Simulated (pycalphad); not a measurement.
Computed with pycalphad from the COST 507 light-alloy database (1999), at 1 atm. The data set is of 1999 and partly superseded. Amounts are mole fractions of atoms. Kinetics are ignored, which matters at the lower temperatures.

Task: Give the equilibrium state of Al-1.025Li-0.8927Cu (wt.%) at 400 K.

Result: fcc, fraction 0.927, with 0.27 Li, <0.01 Cu wt.%; ALLI, fraction 0.039, with 18.8 Li, no Cu wt.%; ALCULI_T2, fraction 0.034, with 9.0 Li, 28.4 Cu wt.%.

Task: Give the equilibrium state of Al-1.025Li-0.8927Cu (wt.%) at 920 K.

Result: fcc, fraction 0.882, with 0.99 Li, 0.35 Cu wt.%; liquid, fraction 0.118, with 1.3 Li, 4.9 Cu wt.%.

Database names, with the compositions (at.%) that they take in these runs: ALCULI_T2: Al 57 Li 32 Cu 11; ALLI: Al 53 Li 47. An entry "none" or "no" means that the model of the phase leaves that element out.
